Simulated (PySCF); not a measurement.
Gas-phase reaction: CH3Cl + 3 Cl2 → 3 HCl + CCl4

Method: PySCF energies (xtb for GFN2) plus ideal-gas RRHO corrections (1 bar). 'Table' is the NASA 1993 thermochemical table (part measured, part estimated). † marks an energy on the PBE0/def2-TZVP geometry and frequencies; other levels use their own. All species are closed-shell singlets. B3LYP is the form with VWN-RPA correlation. The harmonic model lacks anharmonicity and excited electronic states, which grow with temperature; levels with a mode under 35 cm⁻¹ are left out.

log10 K (1 bar standard state):

| T (K) | table | B3LYP/def2-TZVP† | BLYP/def2-TZVP† | GFN2-xTB | PBE/def2-SVP |
|---|---|---|---|---|---|
| 500 | 28.8 | 23.8 | 22.2 | 10.9 | 29.8 |
| 600 | 23.9 | 19.7 | 18.4 | 9.0 | 24.7 |
| 1200 | 11.6 | 9.6 | 8.9 | 4.4 | 12.0 |
| 1800 | 7.6 | 6.3 | 5.9 | 3.0 | 7.9 |
| 2000 | 6.8 | 5.6 | 5.2 | 2.7 | 7.0 |
Ten kJ in ΔG° is worth 1.04 decades in K at 500 K and 0.26 at 2000 K.
